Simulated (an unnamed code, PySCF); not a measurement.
Sn(H)3(NMe2) (C₂H₉NSn), SMILES C[N](C)[SnH3]. Atoms are numbered in the order given.

```xyz
13

Sn     0.8322    -0.0375    -0.0167
N     -1.1917     0.2359     0.2609
C     -1.9690    -0.8776     0.7610
C     -1.9098     1.0458    -0.6996
H      1.1962    -1.0713    -1.3583
H      1.4050    -0.7429     1.4404
H      1.4745     1.5310    -0.2925
H     -2.9005    -0.5122     1.2369
H     -2.2774    -1.6064    -0.0230
H     -1.4098    -1.4340     1.5310
H     -2.2128     0.4982    -1.6212
H     -2.8402     1.4427    -0.2473
H     -1.3067     1.9141    -1.0118
```
Charge 0, spin multiplicity 1.

Geometry optimised at B3LYP-D3(BJ)/def2-SVP. The structure was generated by enumeration; whether it is a known compound was not checked. The def2 effective core potentials stand for the cores of Sn; spin–orbit coupling is left out.

Two levels are set side by side: PBE-D3(BJ)/def2-SVP (unnamed code) and B3LYP-D3(BJ)/def2-SVP (unnamed code). Each level has its own optimised geometry; the coordinates shown are those of the second. Frequencies come from the Hessian of PySCF at each geometry. Differences are taken from unrounded values.

| quantity | B3LYP-D3(BJ) | PBE-D3(BJ) | PBE-D3(BJ) minus B3LYP-D3(BJ) |
|---|---|---|---|
| mean bond length (Å) | 1.398 | 1.406 | 0.008 |
| bond Sn1–N2 (Å) | 2.061 | 2.073 | 0.012 |
| bond N2–C3 (Å) | 1.447 | 1.449 | 0.002 |
| bond N2–C4 (Å) | 1.447 | 1.449 | 0.002 |
| bond Sn1–H5 (Å) | 1.732 | 1.744 | 0.011 |
| bond Sn1–H6 (Å) | 1.717 | 1.726 | 0.009 |
| bond Sn1–H7 (Å) | 1.717 | 1.726 | 0.009 |
| bond C3–H8 (Å) | 1.108 | 1.116 | 0.008 |
| bond C3–H9 (Å) | 1.114 | 1.123 | 0.009 |
| bond C3–H10 (Å) | 1.102 | 1.110 | 0.008 |
| bond C4–H11 (Å) | 1.114 | 1.123 | 0.009 |
| bond C4–H12 (Å) | 1.108 | 1.116 | 0.008 |
| bond C4–H13 (Å) | 1.102 | 1.110 | 0.008 |
| highest harmonic wavenumber (cm⁻¹) | 3083 | 3026 | -57 |
| mean harmonic wavenumber (cm⁻¹) | 1339 | 1302 | -37 |
| zero-point energy (kcal/mol) | 63.18 | 61.42 | -1.76 |

GGA bonds tend to be longer and softer than those of functionals with exact exchange. Differences between two approximate levels are no errors against the true value.
